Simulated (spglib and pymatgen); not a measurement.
```cif
data_K16Se16Sn4
_chemical_formula_sum 'K16 Sn4 Se16'
_space_group_name_H-M_alt 'Pnma'
_space_group_IT_number 62
_space_group_name_Hall '-P 2ac 2n'
_cell_length_a 14.77403
_cell_length_b 10.30177
_cell_length_c 8.35884
_cell_angle_alpha 90.000
_cell_angle_beta 90.000
_cell_angle_gamma 90.000
loop_
_atom_site_label
_atom_site_type_symbol
_atom_site_symmetry_multiplicity
_atom_site_Wyckoff_symbol
_atom_site_fract_x
_atom_site_fract_y
_atom_site_fract_z
_atom_site_occupancy
K1 K 4 a 0.00000 0.00000 0.00000 1
K2 K 4 c 0.42316 0.25000 0.01341 1
K3 K 8 d 0.22787 0.04916 0.65727 1
Sn1 Sn 4 c 0.16607 0.25000 0.26104 1
Se1 Se 4 c 0.17404 0.25000 0.95666 1
Se2 Se 8 d 0.08488 0.04943 0.35553 1
Se3 Se 4 c 0.32623 0.25000 0.37846 1
```

Q: List the strongest reflections for neutron radiation (λ = 1.5401 Å).

A: Simulated powder pattern, neutron, λ = 1.5401 Å (kinematic, ideal powder, no thermal factors, coherent scattering alone; the 30 strongest lines at most, above 1 %, up to 2θ = 90°):

```json
[
 {"2θ (°)": "13.63", "d (Å)": "6.491", "I/Imax (%)": "79", "hkl": "(011)"},
 {"2θ (°)": "15.99", "d (Å)": "5.535", "I/Imax (%)": "27", "hkl": "(201)"},
 {"2θ (°)": "21.00", "d (Å)": "4.225", "I/Imax (%)": "49", "hkl": "(220)"},
 {"2θ (°)": "22.08", "d (Å)": "4.022", "I/Imax (%)": "33", "hkl": "(102)"},
 {"2θ (°)": "23.57", "d (Å)": "3.771", "I/Imax (%)": "29", "hkl": "(221)"},
 {"2θ (°)": "26.35", "d (Å)": "3.378", "I/Imax (%)": "37", "hkl": "(401)"},
 {"2θ (°)": "27.20", "d (Å)": "3.275", "I/Imax (%)": "100", "hkl": "(321)"},
 {"2θ (°)": "27.97", "d (Å)": "3.187", "I/Imax (%)": "52", "hkl": "(302)"},
 {"2θ (°)": "28.12", "d (Å)": "3.170", "I/Imax (%)": "29", "hkl": "(122)"},
 {"2θ (°)": "28.72", "d (Å)": "3.105", "I/Imax (%)": "27", "hkl": "(131)"},
 {"2θ (°)": "30.60", "d (Å)": "2.918", "I/Imax (%)": "48", "hkl": "(231)"},
 {"2θ (°)": "32.09", "d (Å)": "2.786", "I/Imax (%)": "49", "hkl": "(501)"},
 {"2θ (°)": "33.02", "d (Å)": "2.710", "I/Imax (%)": "79", "hkl": "(322)"},
 {"2θ (°)": "33.84", "d (Å)": "2.646", "I/Imax (%)": "54", "hkl": "(113)"},
 {"2θ (°)": "34.79", "d (Å)": "2.575", "I/Imax (%)": "63", "hkl": "(040)"},
 {"2θ (°)": "37.15", "d (Å)": "2.418", "I/Imax (%)": "47", "hkl": "(123)"},
 {"2θ (°)": "38.67", "d (Å)": "2.326", "I/Imax (%)": "60", "hkl": "(223)"},
 {"2θ (°)": "40.51", "d (Å)": "2.224", "I/Imax (%)": "33", "hkl": "(403)"},
 {"2θ (°)": "40.56", "d (Å)": "2.222", "I/Imax (%)": "68", "hkl": "(620)"},
 {"2θ (°)": "46.62", "d (Å)": "1.946", "I/Imax (%)": "28", "hkl": "(631)"},
 {"2θ (°)": "48.06", "d (Å)": "1.891", "I/Imax (%)": "34", "hkl": "(541)+(314)"},
 {"2θ (°)": "50.93", "d (Å)": "1.791", "I/Imax (%)": "46", "hkl": "(414)"},
 {"2θ (°)": "52.69", "d (Å)": "1.735", "I/Imax (%)": "46", "hkl": "(234)"},
 {"2θ (°)": "55.78", "d (Å)": "1.646", "I/Imax (%)": "58", "hkl": "(153)"},
 {"2θ (°)": "58.88", "d (Å)": "1.567", "I/Imax (%)": "32", "hkl": "(552)"},
 {"2θ (°)": "61.29", "d (Å)": "1.511", "I/Imax (%)": "29", "hkl": "(733)"},
 {"2θ (°)": "68.77", "d (Å)": "1.364", "I/Imax (%)": "48", "hkl": "(454)"},
 {"2θ (°)": "74.98", "d (Å)": "1.265", "I/Imax (%)": "28", "hkl": "(10 2 3)"},
 {"2θ (°)": "84.19", "d (Å)": "1.149", "I/Imax (%)": "48", "hkl": "(854)"},
 {"2θ (°)": "84.88", "d (Å)": "1.141", "I/Imax (%)": "35", "hkl": "(680)+(11 3 3)"}
]
```

Structure: Materials Project mp-18132, relaxed with DFT. Worked out with spglib and pymatgen to 0.01 Å.
